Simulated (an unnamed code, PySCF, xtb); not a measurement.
Homolysis of single bonds, series silaethenyl-X. All species are isolated molecules in the gas phase. One relaxed conformer stands for each flexible species; it need not be the lowest. Strings in code marks are SMILES.

Quantity: homolytic bond dissociation enthalpy at 298 K (no spin–orbit term), in kcal/mol. The restricted reference of `C=[SiH]CC` and `C=[SiH]C(C)C` is unstable towards unrestricted orbitals. Thermal and zero-point terms are GFN2-xTB rigid-rotor harmonic values (xtb).

Level 1: frozen-core CCSD(T)/def2-TZVPP // PBE0-D3(BJ)/def2-TZVP (unnamed code)
Level 2: PBE-D3(BJ)/def2-TZVP // PBE0-D3(BJ)/def2-TZVP (PySCF)
Level 3: SVWN5/6-31G* // PBE0-D3(BJ)/def2-TZVP (PySCF)
Level 4: HF/def2-TZVPP // PBE0-D3(BJ)/def2-TZVP (unnamed code)

```json
[
 {"species": "C–C bond of `C=[SiH]C(C)C` (C–Si–C–C torsion 1°), giving `C=[SiH][CH]C` (C–Si–C–C torsion 0°) and `[CH3]`", "level 1": "75.1", "level 2": "72.6", "level 3": "92.6", "level 4": "40.2"},
 {"species": "C–C bond of `C=[SiH]CC` (C–Si–C–C torsion 1°), giving `[CH2][SiH]=C` (H–C–Si–C torsion 180°) and `[CH3]`", "level 1": "76.2", "level 2": "75.4", "level 3": "95.8", "level 4": "42.3"},
 {"species": "S–C bond of `C=[SiH]SC` (C–Si–S–C torsion 0°), giving `C=[SiH][S]` and `[CH3]`", "level 1": "54.4", "level 2": "56.7", "level 3": "73.0", "level 4": "20.0"}
]
```
